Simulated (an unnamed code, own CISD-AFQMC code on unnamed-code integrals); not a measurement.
H2B, SMILES `[BH2-]` (near-degenerate triplet) (charge -1, multiplicity 3). This triplet lies within 0.05 eV of the relaxed singlet at the level composite: frozen-core CCSD(T) with HF/aug-cc-pV5Z and the correlation energy extrapolated as X^-3 from aug-cc-pVQZ and aug-cc-pV5Z, plus phaseless AFQMC minus CCSD(T) in aug-cc-pVTZ // PBE0-D3(BJ)/def2-TZVPD (unnamed code).

Cartesian coordinates (Å):
```xyz
3

B     -0.0012     0.3474     0.0000
H     -1.0905    -0.1775     0.0000
H      1.0917    -0.1700     0.0000
```
Charge -1, spin multiplicity 3.

Frozen-core correlation energies in aug-cc-pVDZ at a geometry from PBE0-D3(BJ)/def2-TZVPD, on an HF energy of -25.73870 Ha (<S^2> = 2.01). Wave-function levels are from the unnamed code, the walk from an own CISD-AFQMC code on the unnamed code integrals (time step 0.005/Ha, trial state from CCSD amplitudes, largest double 0.04).

```csv
level,correlation energy (mHa)
MP2,-88.0
CCSD,-109.0
CCSD(T),-111.8
CCSDT(Q),-112.6
```

Task: What correlation energy does phaseless AFQMC give, and where does it lie among these levels?

Result: -112.3 ± 0.1 mHa (one standard error). AFQMC minus each level: MP2 -24.4 mHa, CCSD -3.4 mHa, CCSD(T) -0.5 mHa, CCSDT(Q) +0.3 mHa.
